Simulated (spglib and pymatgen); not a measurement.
Space group Pbca (No. 61); a = 4.985 Å, b = 13.667 Å, c = 5.871 Å, α = β = γ = 90.00°

| atom | site | symmetry | x | y | z |
|---|---|---|---|---|---|
| Si | 8c | 1 | 0.1806 | 0.0597 | 0.0783 |
| Ni | 8c | 1 | 0.0120 | 0.4348 | 0.1966 |
| Ni | 8c | 1 | 0.4846 | 0.1776 | 0.1969 |
| P | 8c | 1 | 0.3158 | 0.3191 | 0.0615 |

Problem. Generate every atomic position in the conventional cell.

Solution. 32 atoms, in fractional coordinates:

```csv
atom,x,y,z
Si,0.1806,0.0597,0.0783
Si,0.1806,0.4403,0.5783
Si,0.3194,0.5597,0.0783
Si,0.3194,0.9403,0.5783
Si,0.6806,0.0597,0.4217
Si,0.6806,0.4403,0.9217
Si,0.8194,0.5597,0.4217
Si,0.8194,0.9403,0.9217
Ni,0.0120,0.0652,0.6966
Ni,0.0120,0.4348,0.1966
Ni,0.4880,0.5652,0.6966
Ni,0.4880,0.9348,0.1966
Ni,0.5120,0.0652,0.8034
Ni,0.5120,0.4348,0.3034
Ni,0.9880,0.5652,0.8034
Ni,0.9880,0.9348,0.3034
Ni,0.0154,0.6776,0.1969
Ni,0.0154,0.8224,0.6969
Ni,0.4846,0.1776,0.1969
Ni,0.4846,0.3224,0.6969
Ni,0.5154,0.6776,0.3031
Ni,0.5154,0.8224,0.8031
Ni,0.9846,0.1776,0.3031
Ni,0.9846,0.3224,0.8031
P,0.1842,0.6809,0.5615
P,0.1842,0.8191,0.0615
P,0.3158,0.1809,0.5615
P,0.3158,0.3191,0.0615
P,0.6842,0.6809,0.9385
P,0.6842,0.8191,0.4385
P,0.8158,0.1809,0.9385
P,0.8158,0.3191,0.4385
```

Coordinates from mp-510422 of the Materials Project (computed, not measured). Analysis: spglib and pymatgen, 0.01 Å.
